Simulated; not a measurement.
**C54H60 rod of 12 cages (charge 0, multiplicity 1)**

These are PBE-D3(BJ)/def2-SVP values and carry that method's errors.

| Item | Result |
|---|---|
| HOMO | -5.31 eV |
| dipole moment | 0.00 D |
| LUMO | 0.52 eV |
| HOMO–LUMO gap | 5.82 eV |
| vertical ionisation energy (Delta-SCF) | 6.70 eV |
| total energy | -2090.1449 Ha |

Bonded distances (Å): C1–C2 1.540, C1–C33 1.536, C1–H55 1.111, C1–H56 1.111, C2–C3 1.540, C2–C31 1.538, C2–H57 1.111, C3–C4 1.536, C3–H58 1.111, C3–H59 1.112, C4–C5 1.547, C4–C43 1.544, C4–H60 1.113, C5–C6 1.533, C5–C33 1.547, C5–H61 1.113, C6–C7 1.536, C6–H62 1.112, C6–H63 1.112, C7–C8 1.534, C7–C34 1.553, C7–C44 1.553, C8–C9 1.535, C8–H64 1.113, C8–H65 1.113, C9–C10 1.535, C9–C36 1.552, C9–C46 1.552, C10–C11 1.535, C10–H66 1.113, C10–H67 1.113, C11–C12 1.535, C11–C38 1.552, C11–C48 1.552, C12–C13 1.535, C12–H68 1.113, C12–H69 1.113, C13–C14 1.535, C13–C40 1.552, C13–C50 1.552, C14–C15 1.535, C14–H70 1.113, C14–H71 1.113, C15–C16 1.539, C15–C42 1.555, C15–C52 1.555, C16–C17 1.538, C16–H72 1.112, C16–H73 1.112, C17–C18 1.540, C17–C54 1.540, C17–H74 1.111, C18–C19 1.537, C18–H75 1.111, C18–H76 1.111, C19–C20 1.547, C19–C42 1.544, C19–H77 1.113, C20–C21 1.534, C20–C53 1.547, C20–H78 1.113, C21–C22 1.536, C21–H79 1.112, C21–H80 1.112, C22–C23 1.535, C22–C41 1.553, C22–C51 1.553, C23–C24 1.535, C23–H81 1.113, C23–H82 1.113, C24–C25 1.535, C24–C39 1.552, C24–C49 1.552, C25–C26 1.535, C25–H83 1.113, C25–H84 1.113, C26–C27 1.535, C26–C37 1.552, C26–C47 1.552, C27–C28 1.535, C27–H85 1.113, C27–H86 1.113, C28–C29 1.535, C28–C35 1.552, C28–C45 1.552, C29–C30 1.535, C29–H87 1.113, C29–H88 1.113, C30–C31 1.539, C30–C32 1.555, C30–C43 1.555, C31–H89 1.112, C31–H90 1.112, C32–C33 1.544, C32–C34 1.539, C32–H91 1.114, C33–H92 1.113, C34–C35 1.538, C34–H93 1.114, C35–C36 1.538, C35–H94 1.114, C36–C37 1.538, C36–H95 1.114, C37–C38 1.538, C37–H96 1.114, C38–C39 1.538, C38–H97 1.114, C39–C40 1.538, C39–H98 1.114, C40–C41 1.538, C40–H99 1.114, C41–C42 1.539, C41–H100 1.114, C42–H101 1.114, C43–C44 1.539, C43–H102 1.114, C44–C45 1.538, C44–H103 1.114, C45–C46 1.538, C45–H104 1.114, C46–C47 1.538, C46–H105 1.114, C47–C48 1.538, C47–H106 1.114, C48–C49 1.538, C48–H107 1.114, C49–C50 1.538, C49–H108 1.114, C50–C51 1.538, C50–H109 1.114, C51–C52 1.539, C51–H110 1.114, C52–C53 1.544, C52–H111 1.114, C53–C54 1.537, C53–H112 1.113, C54–H113 1.111, C54–H114 1.111. Angles (°): C2–C1–C33 109.6, C2–C1–H55 110.1, C2–C1–H56 110.1, C33–C1–H55 110.0, C33–C1–H56 110.0, H55–C1–H56 106.9, C1–C2–C3 109.2, C1–C2–C31 109.3, C1–C2–H57 109.7, C3–C2–C31 109.3, C3–C2–H57 109.7, C31–C2–H57 109.6, C2–C3–C4 109.6, C2–C3–H58 110.1, C2–C3–H59 110.1, C4–C3–H58 110.0, C4–C3–H59 110.0, H58–C3–H59 106.9, C3–C4–C5 110.6, C3–C4–C43 110.4, C3–C4–H60 109.8, C5–C4–C43 108.3, C5–C4–H60 108.9, C43–C4–H60 108.7, C4–C5–C6 110.4, C4–C5–C33 108.3, C4–C5–H61 109.0, C6–C5–C33 110.4, C6–C5–H61 109.7, C33–C5–H61 109.0, C5–C6–C7 110.8, C5–C6–H62 110.2, C5–C6–H63 110.2, C7–C6–H62 109.4, C7–C6–H63 109.4, H62–C6–H63 106.9, C6–C7–C8 111.7, C6–C7–C34 109.5, C6–C7–C44 109.5, C8–C7–C34 109.6, C8–C7–C44 109.6, C34–C7–C44 106.9, C7–C8–C9 111.7, C7–C8–H64 109.6, C7–C8–H65 109.6, C9–C8–H64 109.6, C9–C8–H65 109.6, H64–C8–H65 106.8, C8–C9–C10 111.7, C8–C9–C36 109.5, C8–C9–C46 109.5, C10–C9–C36 109.6, C10–C9–C46 109.5, C36–C9–C46 106.9, C9–C10–C11 111.7, C9–C10–H66 109.6, C9–C10–H67 109.6, C11–C10–H66 109.6, C11–C10–H67 109.6, H66–C10–H67 106.8, C10–C11–C12 111.7, C10–C11–C38 109.5, C10–C11–C48 109.6, C12–C11–C38 109.6, C12–C11–C48 109.5, C38–C11–C48 106.9, C11–C12–C13 111.7, C11–C12–H68 109.6, C11–C12–H69 109.6, C13–C12–H68 109.6, C13–C12–H69 109.6, H68–C12–H69 106.8, C12–C13–C14 111.7, C12–C13–C40 109.5, C12–C13–C50 109.6, C14–C13–C40 109.6, C14–C13–C50 109.5, C40–C13–C50 106.9, C13–C14–C15 111.8, C13–C14–H70 109.5, C13–C14–H71 109.6, C15–C14–H70 109.5, C15–C14–H71 109.5, H70–C14–H71 106.8, C14–C15–C16 111.5, C14–C15–C42 109.4, C14–C15–C52 109.5, C16–C15–C42 109.7, C16–C15–C52 109.7, C42–C15–C52 106.9, C15–C16–C17 110.7, C15–C16–H72 109.3, C15–C16–H73 109.3, C17–C16–H72 110.3, C17–C16–H73 110.3, H72–C16–H73 106.8, C16–C17–C18 109.2, C16–C17–C54 109.3, C16–C17–H74 109.6, C18–C17–C54 109.2, C18–C17–H74 109.7, C54–C17–H74 109.7, C17–C18–C19 109.7, C17–C18–H75 110.1, C17–C18–H76 110.1, C19–C18–H75 109.9, C19–C18–H76 110.0, H75–C18–H76 106.9, C18–C19–C20 110.7, C18–C19–C42 110.4, C18–C19–H77 109.8, C20–C19–C42 108.3, C20–C19–H77 108.9, C42–C19–H77 108.7, C19–C20–C21 110.4, C19–C20–C53 108.3, C19–C20–H78 109.0, C21–C20–C53 110.4, C21–C20–H78 109.7, C53–C20–H78 109.0, C20–C21–C22 110.8, C20–C21–H79 110.1, C20–C21–H80 110.1, C22–C21–H79 109.4, C22–C21–H80 109.4, H79–C21–H80 106.9, C21–C22–C23 111.8, C21–C22–C41 109.4, C21–C22–C51 109.5, C23–C22–C41 109.6, C23–C22–C51 109.5, C41–C22–C51 106.9, C22–C23–C24 111.7, C22–C23–H81 109.6, C22–C23–H82 109.5, C24–C23–H81 109.6, C24–C23–H82 109.6, H81–C23–H82 106.8, C23–C24–C25 111.8, C23–C24–C39 109.5, C23–C24–C49 109.5, C25–C24–C39 109.5, C25–C24–C49 109.5, C39–C24–C49 106.9, C24–C25–C26 111.7, C24–C25–H83 109.6, C24–C25–H84 109.5, C26–C25–H83 109.6, C26–C25–H84 109.6, H83–C25–H84 106.8, C25–C26–C27 111.8, C25–C26–C37 109.5, C25–C26–C47 109.5, C27–C26–C37 109.5, C27–C26–C47 109.5, C37–C26–C47 106.9, C26–C27–C28 111.7, C26–C27–H85 109.6, C26–C27–H86 109.6, C28–C27–H85 109.6, C28–C27–H86 109.5, H85–C27–H86 106.8, C27–C28–C29 111.7, C27–C28–C35 109.5, C27–C28–C45 109.5, C29–C28–C35 109.5, C29–C28–C45 109.5, C35–C28–C45 106.9, C28–C29–C30 111.8, C28–C29–H87 109.6, C28–C29–H88 109.6, C30–C29–H87 109.5, C30–C29–H88 109.5, H87–C29–H88 106.8, C29–C30–C31 111.6, C29–C30–C32 109.5, C29–C30–C43 109.5, C31–C30–C32 109.6, C31–C30–C43 109.6, C32–C30–C43 107.0, C2–C31–C30 110.7, C2–C31–H89 110.3, C2–C31–H90 110.3, C30–C31–H89 109.3, C30–C31–H90 109.3, H89–C31–H90 106.8, C30–C32–C33 109.6, C30–C32–C34 109.5, C30–C32–H91 108.2, C33–C32–C34 111.5, C33–C32–H91 109.1, C34–C32–H91 108.8, C1–C33–C5 110.6, C1–C33–C32 110.4, C1–C33–H92 109.8, C5–C33–C32 108.3, C5–C33–H92 108.9, C32–C33–H92 108.7, C7–C34–C32 109.7, C7–C34–C35 109.6, C7–C34–H93 108.2, C32–C34–C35 111.4, C32–C34–H93 108.9, C35–C34–H93 108.9, C28–C35–C34 109.6, C28–C35–C36 109.6, C28–C35–H94 108.2, C34–C35–C36 111.4, C34–C35–H94 109.0, C36–C35–H94 109.0, C9–C36–C35 109.6, C9–C36–C37 109.6, C9–C36–H95 108.2, C35–C36–C37 111.5, C35–C36–H95 109.0, C37–C36–H95 109.0, C26–C37–C36 109.6, C26–C37–C38 109.6, C26–C37–H96 108.2, C36–C37–C38 111.4, C36–C37–H96 109.0, C38–C37–H96 109.0, C11–C38–C37 109.6, C11–C38–C39 109.6, C11–C38–H97 108.2, C37–C38–C39 111.5, C37–C38–H97 108.9, C39–C38–H97 109.0, C24–C39–C38 109.6, C24–C39–C40 109.6, C24–C39–H98 108.2, C38–C39–C40 111.4, C38–C39–H98 109.0, C40–C39–H98 109.0, C13–C40–C39 109.6, C13–C40–C41 109.6, C13–C40–H99 108.2, C39–C40–C41 111.4, C39–C40–H99 108.9, C41–C40–H99 109.0, C22–C41–C40 109.6, C22–C41–C42 109.8, C22–C41–H100 108.2, C40–C41–C42 111.4, C40–C41–H100 108.9, C42–C41–H100 108.9, C15–C42–C19 109.6, C15–C42–C41 109.5, C15–C42–H101 108.2, C19–C42–C41 111.5, C19–C42–H101 109.1, C41–C42–H101 108.8, C4–C43–C30 109.6, C4–C43–C44 111.5, C4–C43–H102 109.1, C30–C43–C44 109.5, C30–C43–H102 108.2, C44–C43–H102 108.8, C7–C44–C43 109.7, C7–C44–C45 109.6, C7–C44–H103 108.2, C43–C44–C45 111.4, C43–C44–H103 108.9, C45–C44–H103 108.9, C28–C45–C44 109.6, C28–C45–C46 109.6, C28–C45–H104 108.2, C44–C45–C46 111.4, C44–C45–H104 109.0, C46–C45–H104 109.0, C9–C46–C45 109.6, C9–C46–C47 109.6, C9–C46–H105 108.2, C45–C46–C47 111.4, C45–C46–H105 109.0, C47–C46–H105 109.0, C26–C47–C46 109.6, C26–C47–C48 109.6, C26–C47–H106 108.2, C46–C47–C48 111.4, C46–C47–H106 109.0, C48–C47–H106 109.0, C11–C48–C47 109.6, C11–C48–C49 109.6, C11–C48–H107 108.2, C47–C48–C49 111.4, C47–C48–H107 109.0, C49–C48–H107 109.0, C24–C49–C48 109.6, C24–C49–C50 109.6, C24–C49–H108 108.2, C48–C49–C50 111.4, C48–C49–H108 109.0, C50–C49–H108 109.0, C13–C50–C49 109.6, C13–C50–C51 109.6, C13–C50–H109 108.2, C49–C50–C51 111.4, C49–C50–H109 109.0, C51–C50–H109 109.0, C22–C51–C50 109.6, C22–C51–C52 109.8, C22–C51–H110 108.2, C50–C51–C52 111.4, C50–C51–H110 108.9, C52–C51–H110 108.9, C15–C52–C51 109.5, C15–C52–C53 109.6, C15–C52–H111 108.2, C51–C52–C53 111.5, C51–C52–H111 108.8, C53–C52–H111 109.1, C20–C53–C52 108.3, C20–C53–C54 110.7, C20–C53–H112 108.9, C52–C53–C54 110.4, C52–C53–H112 108.7, C54–C53–H112 109.8, C17–C54–C53 109.6, C17–C54–H113 110.1, C17–C54–H114 110.1, C53–C54–H113 110.0, C53–C54–H114 110.0, H113–C54–H114 106.9.
